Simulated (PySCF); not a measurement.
Input for PySCF: R-HF/3-21G on CH6AlNO (SMILES [CH3][Al]([NH2])[OH]).

```python
from pyscf import gto, scf, dft, mp
from pyscf.data.elements import chemcore

mol = gto.M(
    atom='''
    C    -1.40755206   -0.86800485    0.11082650
    Al    0.08585269    0.37407356    0.02878991
    N     1.74221157   -0.17861326   -0.28685472
    O    -0.23468176    2.03037993    0.27338783
    H    -2.19636571   -0.58077837   -0.58897996
    H    -1.10791473   -1.89155129   -0.12409158
    H    -1.85772932   -0.87364001    1.10702242
    H     2.56414448    0.40195695   -0.34024795
    H     1.99302511   -1.14304262   -0.43939341
    H     0.41900970    2.72921994    0.25954098
    ''',
    basis='3-21g',
    charge=0, spin=0, verbose=3, max_memory=1800)
mf = scf.RHF(mol)
mf.conv_tol = 1e-8
mf.max_cycle = 100
mf.kernel()
if not mf.converged:
    mf = mf.newton().run(mf.mo_coeff, mf.mo_occ)
```

The log:

```
converged SCF energy = -410.438445807093
```

The calculation finished and met its thresholds.

Cost: about 0.7 core-seconds (a rough figure).
